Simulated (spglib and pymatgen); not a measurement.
Space group R32, hexagonal axes (No. 155); a = 4.4724 Å, b = 4.4724 Å, c = 20.4643 Å, α = 90.00°, β = 90.00°, γ = 120.00°

| atom | site | symmetry | x | y | z |
|---|---|---|---|---|---|
| Rb | 3a | 32 | 0.0000 | 0.0000 | 0.0000 |
| Be | 6c | 3. | 0.0000 | 0.0000 | 0.1944 |
| B | 3b | 32 | 0.0000 | 0.0000 | 0.5000 |
| O | 9e | .2 | 0.3087 | 0.3087 | 0.5000 |
| F | 6c | 3. | 0.0000 | 0.0000 | 0.2701 |

### Question
List all atoms of the conventional cell.

### Answer
27 atoms, in fractional coordinates:

```
atom       x       y       z
----  ------  ------  ------
Rb    0.0000  0.0000  0.0000
Rb    0.3333  0.6667  0.6667
Rb    0.6667  0.3333  0.3333
Be    0.0000  0.0000  0.1944
Be    0.0000  0.0000  0.8056
Be    0.3333  0.6667  0.4723
Be    0.3333  0.6667  0.8611
Be    0.6667  0.3333  0.1389
Be    0.6667  0.3333  0.5277
B     0.0000  0.0000  0.5000
B     0.3333  0.6667  0.1667
B     0.6667  0.3333  0.8333
O     0.0000  0.6913  0.5000
O     0.0246  0.6667  0.1667
O     0.3087  0.3087  0.5000
O     0.3333  0.3580  0.1667
O     0.3580  0.3333  0.8333
O     0.6420  0.9754  0.1667
O     0.6667  0.0246  0.8333
O     0.6913  0.0000  0.5000
O     0.9754  0.6420  0.8333
F     0.0000  0.0000  0.2701
F     0.0000  0.0000  0.7299
F     0.3333  0.6667  0.3966
F     0.3333  0.6667  0.9368
F     0.6667  0.3333  0.0632
F     0.6667  0.3333  0.6034
```

The structure is the DFT-relaxed one (GGA, GGA+U or r2SCAN) of Materials Project entry mp-7323. Analysis: spglib and pymatgen, 0.01 Å.
